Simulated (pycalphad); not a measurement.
CALPHAD calculation (pycalphad, COST 507 light-alloy database (1999)), 1 atm. The data set is of 1999 and partly superseded. Phase fractions are per mole of atoms.

Problem. Give the equilibrium state of Mg-84.8Y (wt.%) at 770 K.

Solution. MGY_GAMMA, fraction 0.769, with 78.5 Y wt.%; hcp, fraction 0.231, with 98.6 Y wt.%.

Problem. Give the equilibrium state of Mg-84.8Y (wt.%) at 1090 K.

Solution. bcc, fraction 0.547, with 89.1 Y wt.%; MGY_GAMMA, fraction 0.453, with 78.4 Y wt.%.

Database names, with the compositions (at.%) that they take in these runs: MGY_GAMMA: Mg 50 Y 50.
